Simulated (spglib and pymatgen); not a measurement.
```
Te3(PdBr)4
1.0
    8.57747     0.00000     0.00000
    0.13921     8.69932     0.00000
    1.26265     2.78915     8.42726
Te Pd Br
6 8 8
Cartesian
  8.61209   8.92588   8.18877
  1.36724   2.56259   0.23849
  7.88084   6.54011   5.94543
  2.09849   4.94836   2.48183
  6.30123   9.40739   5.87970
  3.67810   2.08107   2.54756
  6.77326   3.67069   0.05393
  3.20607   7.81777   8.37333
  6.16529   9.57965   8.39777
  3.81404   1.90882   0.02950
  1.10680   2.55460   2.83493
  8.87253   8.93386   5.59233
  5.39684   7.03955   5.93785
  4.58249   4.44892   2.48941
  5.12567   6.93750   2.51217
  4.85366   4.55097   5.91509
  6.25214   1.18521   0.08259
  3.72719  10.30326   8.34467
  7.09730   3.75998   2.61835
  2.88203   7.72849   5.80891
  8.95642   8.79004   3.00769
  1.02291   2.69843   5.41957
```

Question: Compute the reciprocal basis b1, b2, b3 (a_i·b_j = 2π δ_ij).

Answer: rows in 1/Å:
```
 0.7325  -0.0117  -0.1059
 0.0000   0.7223  -0.2390
 0.0000   0.0000   0.7456
```

Zone volume 0.3945 Å⁻³.

Question: Reduce the Γ-centred 3×3×3 Monkhorst–Pack mesh by symmetry and time reversal: how many points are left?

Answer: 14 of 27.

The structure is the DFT-relaxed one (GGA, GGA+U or r2SCAN) of Materials Project entry mp-638749. By spglib and pymatgen, symprec 0.01 Å.
